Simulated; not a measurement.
Input:

Input for the program:
```yaml
crystal:
  periodic: [false, false, false]
  atoms:
    - {symbol: Zr, position_ang: [0.91785357, -0.40316411, 0.19130553]}
    - {symbol: O, position_ang: [1.71409814, -0.17491251, -1.33221914]}
    - {symbol: Br, position_ang: [-1.44076938, 0.50073899, 0.08587234]}
basis:
  gaussian:
    orbitals: def2-TZVPD
hamiltonian:
  xc: {name: PBE}
total_charge: 1
```

### Question
What final total energy does it print?

### Answer
-2695.84590 Eh (PBE/def2-TZVPD). The basis has 137 functions.

This state (charge 1, singlet) is run at the relaxed geometry of the species with charge 0 and multiplicity 2.
